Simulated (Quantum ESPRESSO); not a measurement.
Output of a Quantum ESPRESSO run (abridged):

```
     G-vector sticks info
     --------------------
     sticks:   dense  smooth     PW     G-vecs:    dense   smooth      PW
     Sum         673     673    211                11311    11311    1989

     bravais-lattice index     =            2
     lattice parameter (alat)  =      10.3695  a.u.
     unit-cell volume          =     278.7486 (a.u.)^3
     number of atoms/cell      =            2
     number of atomic types    =            2
     number of electrons       =         8.00
     number of Kohn-Sham states=            8
     kinetic-energy cutoff     =      45.0000  Ry
     charge density cutoff     =     180.0000  Ry
     scf convergence threshold =      1.0E-10
     mixing beta               =       0.7000
     number of iterations used =            8  plain     mixing
     Exchange-correlation= PBE
                           (   1   4   3   4   0   0   0)

     crystal axes: (cart. coord. in units of alat)
               a(1) = (  -0.500000   0.000000   0.500000 )
               a(2) = (   0.000000   0.500000   0.500000 )
               a(3) = (  -0.500000   0.500000   0.000000 )

     reciprocal axes: (cart. coord. in units 2 pi/alat)
               b(1) = ( -1.000000 -1.000000  1.000000 )
               b(2) = (  1.000000  1.000000  1.000000 )
               b(3) = ( -1.000000  1.000000 -1.000000 )

     ./Al.upf
     Pseudo is Norm-conserving + core correction, Zval =  3.0
     Using radial grid of 1876 points,  6 beta functions with:

     ./P.upf
     Pseudo is Norm-conserving + core correction, Zval =  5.0
     Using radial grid of 1298 points,  6 beta functions with:

     atomic species   valence    mass     pseudopotential
     Al                3.00    26.98150     Al( 1.00)
     P                 5.00    30.97380     P ( 1.00)

     24 Sym. Ops. (no inversion) found

   Cartesian axes

     site n.     atom                  positions (alat units)
         1        Al     tau(   1) = (   0.0000000   0.0000000   0.0000000  )
         2        P      tau(   2) = (  -0.2500000   0.2500000   0.2500000  )

     number of k points=    29  Fermi-Dirac smearing, width (Ry)=  0.0037
                       cart. coord. in units 2pi/alat
        k(    1) = (   0.0000000   0.0000000   0.0000000), wk =   0.0039062
        k(    2) = (  -0.1250000   0.1250000  -0.1250000), wk =   0.0312500
        k(    3) = (  -0.2500000   0.2500000  -0.2500000), wk =   0.0312500
   [... 26 lines left out ...]

     Dense  grid:    11311 G-vectors     FFT dimensions: (  32,  32,  32)

     Initial potential from superposition of free atoms

     starting charge       7.9974, renormalised to       8.0000

     Self-consistent Calculation

     iteration #  1     ecut=    45.00 Ry     beta= 0.70
     Davidson diagonalization with overlap
     ethr =  1.00E-02,  avg # of iterations =  5.0

     total energy              =     -18.55538648 Ry
     estimated scf accuracy    <       0.09252217 Ry

     iteration #  2     ecut=    45.00 Ry     beta= 0.70
     Davidson diagonalization with overlap
     ethr =  1.16E-03,  avg # of iterations =  2.0

     total energy              =     -18.57494562 Ry
     estimated scf accuracy    <       0.01357916 Ry

     iteration #  3     ecut=    45.00 Ry     beta= 0.70
     Davidson diagonalization with overlap
     ethr =  1.70E-04,  avg # of iterations =  2.3

     total energy              =     -18.57737718 Ry
     estimated scf accuracy    <       0.00052236 Ry

   [... 3 blocks of this kind left out ...]

     iteration #  7     ecut=    45.00 Ry     beta= 0.70
     Davidson diagonalization with overlap
     ethr =  1.40E-11,  avg # of iterations =  4.4

     total energy              =     -18.57744147 Ry
     estimated scf accuracy    <          1.2E-09 Ry

     iteration #  8     ecut=    45.00 Ry     beta= 0.70
     Davidson diagonalization with overlap
     ethr =  1.40E-11,  avg # of iterations =  2.0

     End of self-consistent calculation

          k = 0.0000 0.0000 0.0000 (  1411 PWs)   bands (ev):

    -6.5338   4.8895   4.8895   4.8895   8.0474   9.4270   9.4270   9.4270

          k =-0.1250 0.1250-0.1250 (  1423 PWs)   bands (ev):

    -6.3645   3.6696   4.7433   4.7433   8.5012   9.7058   9.7058   9.9140

   [... 27 blocks of this kind left out ...]

     the Fermi energy is     5.7028 ev

!    total energy              =     -18.57744147 Ry
     estimated scf accuracy    <          3.1E-12 Ry
     smearing contrib. (-TS)   =      -0.00000000 Ry
     internal energy E=F+TS    =     -18.57744147 Ry

     The total energy is F=E-TS. E is the sum of the following terms:
     one-electron contribution =       3.19751244 Ry
     hartree contribution      =       1.86472420 Ry
     xc contribution           =      -6.28652789 Ry
     ewald contribution        =     -17.35315021 Ry

     convergence has been achieved in   8 iterations

     Forces acting on atoms (cartesian axes, Ry/au):

     atom    1 type  1   force =    -0.00000000   -0.00000000   -0.00000000
     atom    2 type  2   force =     0.00000000    0.00000000    0.00000000

     Total force =     0.000000     Total SCF correction =     0.000000

          total   stress  (Ry/bohr**3)                   (kbar)     P=        8.84
   0.00006007   0.00000000   0.00000000            8.84        0.00        0.00
   0.00000000   0.00006007   0.00000000            0.00        8.84        0.00
   0.00000000   0.00000000   0.00006007            0.00        0.00        8.84

   JOB DONE.
```

Reconstruct the input of this run.

Other spellings and defaults could give the same log, and not every line can be read from it. The input that was run (DFT, PBE, plane waves, PseudoDojo stringent norm-conserving (PBE) pseudopotentials):

```fortran
&CONTROL
    calculation = 'scf'
    prefix = 'pwscf'
    outdir = './out'
    pseudo_dir = './'
    tprnfor = .true.
    tstress = .true.
/
&SYSTEM
    ibrav = 2
    A = 5.4873000000
    nat = 2
    ntyp = 2
    ecutwfc = 45
    occupations = 'smearing'
    smearing = 'fermi-dirac'
    degauss = 0.0036749
/
&ELECTRONS
    conv_thr = 1.0d-10
/
ATOMIC_SPECIES
Al    26.9815  Al.upf
P     30.9738  P.upf
ATOMIC_POSITIONS {angstrom}
Al    0.0000000000    0.0000000000    0.0000000000
P    -1.3718250000    1.3718250000    1.3718250000
K_POINTS {automatic}
8 8 8  0 0 0
```

The starting cell has typed, rounded lattice constants, without a prior relaxation at this level. Its lattice was rescaled by up to half a per cent.
